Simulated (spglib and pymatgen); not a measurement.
Space group I4/mmm (No. 139); a = 4.281 Å, b = 4.281 Å, c = 11.071 Å, α = 90.00°, β = 90.00°, γ = 90.00°

```
atom  site  symmetry       x       y       z
----  ----  --------  ------  ------  ------
Nd      2a     4/mmm  0.0000  0.0000  0.0000
Ag      4d      -4m2  0.0000  0.5000  0.2500
Ge      4e       4mm  0.0000  0.0000  0.3904
```

Task: Do the factor-group analysis of the Γ-point phonons.

Result: Point group 4/mmm, 5 atoms in the primitive cell, 15 modes. Γ = A1g + B1g + 2Eg + 3A2u + 3Eu. Acoustic: A2u + Eu. IR active: 2A2u + 2Eu. Raman active: A1g + B1g + 2Eg. Silent: none. (Labels as in phonopy's character tables, standard setting.)

Coordinates from mp-4229 of the Materials Project (computed, not measured). Analysis: spglib and pymatgen, 0.01 Å.
